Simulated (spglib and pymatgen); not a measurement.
A powder of CaMg is tetragonal.

Simulated powder pattern, Cu Kα, λ = 1.54184 Å (kinematic, ideal powder, no thermal factors, no anomalous dispersion; the 18 strongest lines at most, above 1 %, up to 2θ = 90°):

```tsv
2θ (°)	I/Imax (%)
22.07	8.3
23.03	3.7
31.41	53
32.11	100
39.31	3.2
45.02	19
47.07	8.0
50.69	1.3
51.16	1.3
52.56	1.1
56.37	36
57.68	17
65.56	5.4
67.17	9.9
74.50	7.1
74.89	7.0
77.92	6.2
84.55	5.0
```

Q: Index the lines and give the lattice centring and cell parameters.

A: Centring P, a = 4.0274 Å, b = 4.0274 Å, c = 3.8616 Å, α = 90.00°, β = 90.00°, γ = 90.00°. Lines: 22.07° (100), 23.03° (001), 31.41° (110), 32.11° (101), 39.31° (111), 45.02° (200), 47.07° (002), 50.69° (210), 51.16° (201), 52.56° (102), 56.37° (211), 57.68° (112), 65.56° (220), 67.17° (202), 74.50° (310), 74.89° (301), 77.92° (103), 84.55° (222). The structure behind the pattern has space group P4/mmm (No. 123); the lines alone need not fix it.

Coordinates from mp-1094998 of the Materials Project (computed, not measured). (spglib and pymatgen; tolerance 0.01 Å.)
